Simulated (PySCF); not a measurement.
Level of theory: PBE0-D4/def2-TZVP run with PySCF. Gas-phase values, no solvent. One relaxed conformer stands for a flexible species; it need not be the lowest. Excitations are Tamm–Dancoff values on a coarser integration grid. The basis has no diffuse functions, so Rydberg states are missing or too high.

Reference species (SMILES): `BC(=C)/C=C/N` (neutral, multiplicity 1).

```json
{
  "LUMO": "-1.66 eV",
  "brightest of the four lowest singlets (TDA)": "5.57 eV",
  "T1 excitation (TDA)": "2.21 eV"
}
```

Changed species: `C(=C/N)(/C=C)B`.

Question: What does the change do to the LUMO, brightest of the four lowest singlets (TDA) and T1 excitation (TDA)?

Answer: the LUMO increases by 0.72 eV, to -0.94 eV; the brightest of the four lowest singlets (TDA) drops by 0.19 eV, to 5.38 eV; the T1 excitation (TDA) increases by 0.78 eV, to 2.99 eV.
